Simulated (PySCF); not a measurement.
PySCF 2.14.0, B3LYP/def2-svp: Mg(OH)(mal)(OH2)2 ([OH][Mg]1(<-[OH2])(<-[OH2])[O]C=CC=[O]->1), 17 atoms. The geometry is a generated start, not checked to be a minimum at this level.

```json
{
  "task": "energy",
  "method": "b3lyp",
  "basis": "def2-svp",
  "mol.max_memory": "7000 MB",
  "mf.init_guess": "minao (default)",
  "mf.DIIS": "CDIIS (default)",
  "mf.diis_space": "8 (default)",
  "mf.conv_tol": "1e-09 (default)",
  "mf.grids.level": "3 (default)",
  "basis functions (reference run)": "170",
  "grid points (reference run)": "209808"
}
```

```xyz
17

Mg    -0.3604    -0.5402    -0.3507
O      0.6958    -1.8719    -0.6962
H      1.4827    -2.0825    -1.1804
C      1.4174     1.6911     0.9518
C      0.8147     0.7525     1.7824
O     -0.0832    -0.0534     1.4699
O      0.1865     1.1710    -0.9858
C      1.0684     1.8194    -0.3821
H      2.1801     2.3352     1.3581
H      1.1535     0.7347     2.8333
H      1.6029     2.5893    -0.9685
O     -1.7976    -0.3854    -1.8301
H     -1.4781     0.4448    -2.1932
H     -2.6712    -0.2305    -1.4641
O     -1.7356    -1.9668     0.3919
H     -1.4765    -1.9886     1.3184
H     -0.9993    -2.4188    -0.0546
```
Charge 0, spin multiplicity 1.

The reference run uses exact four-centre integrals. Single runs; times are not shown.

Measured:

| setting | energy against the reference |
|---|---|
| COSX exchange (sgx_fit, pjs) with fitted J, mf.with_df.grids_level_i = 1, mf.with_df.grids_level_f = 4 | −0.24 meV/atom |
| COSX exchange (sgx_fit, pjs) with fitted J, mf.with_df.grids_level_i = 1, mf.with_df.grids_level_f = 3 | −0.24 meV/atom |
| COSX exchange (sgx_fit, pjs) with fitted J, mf.with_df.grids_level_i = 1, mf.with_df.grids_level_f = 2 (default) | −0.24 meV/atom |

**Question.** Estimate the difference from the reference for COSX exchange (sgx_fit, pjs) with fitted J, mf.with_df.grids_level_i = 1, mf.with_df.grids_level_f = 1.

**Answer.** energy against the reference: −0.19 meV/atom. Total energies are compared; such shifts often cancel in part in energy differences. sgx_fit (COSX, pjs=True) fits J as well, so its difference is the sum of the grid's shift in exchange and the fit's in Coulomb.
